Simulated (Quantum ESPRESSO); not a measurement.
# Voltage at the next charge: Hf2NO2 MXene, 1 layer against an electrode

Method. Quantum ESPRESSO 7.5, PBE, GBRV ultrasoft; ESM with bc3, a metal electrode 7.19 Å above the top atoms; cell area 9.033 Å²; ions fixed. V is the potential energy of an electron at the electrode over the slab's Fermi level, divided by e, so that it equals the work function at zero charge; positive charge removes electrons.

```
charge (e a cell)  V (V)
                0  4.551
           0.0134  6.350
           0.0269  8.167
```

To predict: What is V at a charge of 0.0538 e, and what capacitance do the rows imply?

By hand: The last two rows give dV/dq = (8.167 − 6.350)/(0.0269 − 0.0134) = 134.6 V/e, so C = 1602/(9.033 × 134.6) = 1.32 µF/cm², an effective gap of 8.854/1.32 = 6.72 Å. At constant C, V = 8.167 + 134.6 × 0.0269 = 11.79 V.

**The withheld run.** V = 11.803 V; the estimate misses by −0.02 V, 0.4 % of the step. Over the three intervals C goes 1.32, 1.32 and 1.31 µF/cm².

Caveats: Vacuum fills the gap; a dielectric or electrolyte would change C. The slab is thin.

Wall times in the study that this comes from, which may hold more runs than are used here (Quantum ESPRESSO's pw.x, SCF, PBE, Hf2NO2, 5 atoms, k-mesh 24×24×1, cutoff 40 Ry): 4 runs, 1.9 to 2.3 min each, on 4 MPI ranks of Arm Neoverse V1, shared host.

[Logs are printed without paths, hosts, clocks, repeated set-up lines and the standing remarks that a program may print on its own settings, such as how far it seeks lower states.]
